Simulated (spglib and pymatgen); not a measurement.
Simulated powder pattern, Co Kα, λ = 1.79026 Å (kinematic, ideal powder, no thermal factors, no anomalous dispersion; the 14 strongest lines at most, above 1 %, up to 2θ = 90°):

```json
[
 {"2θ (°)": "32.19", "I/Imax (%)": "96"},
 {"2θ (°)": "32.35", "I/Imax (%)": "28"},
 {"2θ (°)": "32.86", "I/Imax (%)": "35"},
 {"2θ (°)": "33.08", "I/Imax (%)": "28"},
 {"2θ (°)": "34.36", "I/Imax (%)": "33"},
 {"2θ (°)": "34.46", "I/Imax (%)": "100"},
 {"2θ (°)": "34.98", "I/Imax (%)": "62"},
 {"2θ (°)": "36.80", "I/Imax (%)": "90"},
 {"2θ (°)": "37.33", "I/Imax (%)": "29"},
 {"2θ (°)": "37.78", "I/Imax (%)": "85"},
 {"2θ (°)": "44.29", "I/Imax (%)": "41"},
 {"2θ (°)": "44.65", "I/Imax (%)": "70"},
 {"2θ (°)": "47.26", "I/Imax (%)": "32"},
 {"2θ (°)": "50.20", "I/Imax (%)": "27"}
]
```

Task: Pick the candidate that matches the pattern.
(A) Ni3Rh, P6₃/mmc (No. 194), a = b = 5.0878 Å, c = 4.1109 Å, α = β = 90.00°, γ = 120.00°
(B) SmBi3, I4/mmm (No. 139), a = b = 4.6522 Å, c = 11.3125 Å, α = β = γ = 90.00°
(C) PmRh3, P6₃/mmc (No. 194), a = b = 5.8832 Å, c = 4.5901 Å, α = β = 90.00°, γ = 120.00°
(D) Bi14Rh3, Fddd, origin choice 1 (No. 70), a = 6.9319 Å, b = 17.7496 Å, c = 32.1373 Å, α = β = γ = 90.00°

Result: D, Bi14Rh3, Fddd, origin choice 1 (No. 70), a = 6.9319 Å, b = 17.7496 Å, c = 32.1373 Å, α = β = γ = 90.00°

Other candidates: PmRh3, DFT-relaxed, Materials Project mp-1186636; Ni3Rh, DFT-relaxed, Materials Project mp-1186347; SmBi3, DFT-relaxed, Materials Project mp-972658.

Structure: Materials Project mp-581527, relaxed with DFT. (spglib and pymatgen; tolerance 0.01 Å.)
